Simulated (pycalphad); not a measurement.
All values are pycalphad results on the COST 507 light-alloy database (1999) (1 atm), not direct measurements. These are 1990s assessments: newer ones move some temperatures and phases. Kinetics are ignored, which matters at the lower temperatures.

**Question.** How does the equilibrium phase assembly of Cu-0.5489Cr (wt.%) change on cooling from 1977 °C to 257 °C?

**Answer.** 
```tsv
T (°C)	phases above	phases below
1081.0	LIQUID	FCC_A1 + LIQUID
1076.7	FCC_A1 + LIQUID	FCC_A1
1045.8	FCC_A1	BCC_A2 + FCC_A1
```
Changes were sought between steps of 40 K, so a narrower field can be missed.

FCC_A1 is fcc; BCC_A2 is bcc.
